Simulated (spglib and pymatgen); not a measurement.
```cif
data_Rh3Si2
_chemical_formula_sum 'Si2 Rh3'
_space_group_name_H-M_alt 'P-3m1'
_space_group_IT_number 164
_space_group_name_Hall '-P 3 2"'
_cell_length_a 3.96948
_cell_length_b 3.96948
_cell_length_c 5.06209
_cell_angle_alpha 90.000
_cell_angle_beta 90.000
_cell_angle_gamma 120.000
loop_
_atom_site_label
_atom_site_type_symbol
_atom_site_symmetry_multiplicity
_atom_site_Wyckoff_symbol
_atom_site_fract_x
_atom_site_fract_y
_atom_site_fract_z
_atom_site_occupancy
Si1 Si 2 d 0.33333 0.66667 0.19911 1
Rh1 Rh 2 d 0.66667 0.33333 0.32636 1
Rh2 Rh 1 a 0.00000 0.00000 0.00000 1
```

List the strongest reflections for Fe Kα radiation (λ = 1.93735 Å).

Simulated powder pattern, Fe Kα, λ = 1.93735 Å (kinematic, ideal powder, no thermal factors, no anomalous dispersion; the 30 strongest lines at most, above 1 %, up to 2θ = 90°):

```json
[
 {"2θ (°)": "22.06", "d (Å)": "5.062", "I/Imax (%)": "1.6", "hkl": "(0001)"},
 {"2θ (°)": "32.73", "d (Å)": "3.438", "I/Imax (%)": "2.1", "hkl": "(1 0 -1 0)"},
 {"2θ (°)": "39.83", "d (Å)": "2.844", "I/Imax (%)": "100", "hkl": "(1 0 -1 1)+(0 1 -1 1)"},
 {"2θ (°)": "45.00", "d (Å)": "2.531", "I/Imax (%)": "1.3", "hkl": "(0002)"},
 {"2θ (°)": "56.75", "d (Å)": "2.038", "I/Imax (%)": "71", "hkl": "(0 1 -1 2)+(1 0 -1 2)"},
 {"2θ (°)": "58.43", "d (Å)": "1.985", "I/Imax (%)": "67", "hkl": "(1 1 -2 0)"},
 {"2θ (°)": "70.07", "d (Å)": "1.687", "I/Imax (%)": "6.7", "hkl": "(0003)"},
 {"2θ (°)": "73.05", "d (Å)": "1.628", "I/Imax (%)": "17", "hkl": "(0 2 -2 1)+(2 0 -2 1)"},
 {"2θ (°)": "76.66", "d (Å)": "1.562", "I/Imax (%)": "1.6", "hkl": "(1 1 -2 2)"},
 {"2θ (°)": "85.88", "d (Å)": "1.422", "I/Imax (%)": "23", "hkl": "(2 0 -2 2)+(0 2 -2 2)"}
]
```

The structure is the DFT-relaxed one (GGA, GGA+U or r2SCAN) of Materials Project entry mp-1207013. Worked out with spglib and pymatgen to 0.01 Å.
